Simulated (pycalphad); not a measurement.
An equivalent pycalphad script:

```python
from pycalphad import Database, equilibrium, calculate, variables as v
import numpy as np
db = Database('COST507.tdb')
comps = ['W', 'AL', 'VA']
phases = ['AL12W', 'AL2W', 'AL4W', 'AL5W', 'AL77W23', 'AL7W3', 'BCC_A2', 'FCC_A1', 'LIQUID']
eq = equilibrium(db, comps, phases, {v.X('AL'): 0.1117, v.T: np.arange(3050, 499, -100), v.P: 101325, v.N: 1}, output=['HM', 'SM'])
```

All values are pycalphad results on the COST 507 light-alloy database (1999) (1 atm), not direct measurements. No gas phase is included, though pure Al would boil below 3050 K. These are 1990s assessments: newer ones move some temperatures and phases. Amounts are mole fractions of atoms. Kinetics are ignored, which matters at the lower temperatures.

Results at three of the temperatures:

```
T = 3050.00 K, P = 101325 Pa, N = 1 mol of atoms
G = -220300 J/mol, H = 87181 J/mol, S = 100.81 J/(mol K)  (SER reference)
chemical potentials (J/mol): W -217402, Al -243339
phase             fraction       x(W)      x(Al)
BCC_A2              0.8705     0.9546     0.0454
LIQUID              0.1295     0.4426     0.5574
```

```
T = 1150.00 K, P = 101325 Pa, N = 1 mol of atoms
G = -56796 J/mol, H = 21757 J/mol, S = 68.31 J/(mol K)  (SER reference)
chemical potentials (J/mol): W -56015, Al -63004
phase             fraction       x(W)      x(Al)
BCC_A2              0.9775     0.9041     0.0959
AL4W                0.0225     0.2000     0.8000
```

```
T = 750.00 K, P = 101325 Pa, N = 1 mol of atoms
G = -31762 J/mol, H = 10328 J/mol, S = 56.12 J/(mol K)  (SER reference)
chemical potentials (J/mol): W -30731, Al -39956
phase             fraction       x(W)      x(Al)
BCC_A2              0.9170     0.9506     0.0494
AL4W                0.0830     0.2000     0.8000
```

Changes of the phase set, refined by bisection:

```csv
T (K),phases above,phases below
1925.6,bcc + liquid,AL2W + bcc
1807.6,AL2W + bcc,bcc
1270.9,bcc,AL4W + bcc
```

Database names, with the compositions (at.%) that they take in these runs: AL2W: Al 67 W 33; AL4W: Al 80 W 20. BCC_A2 is bcc.
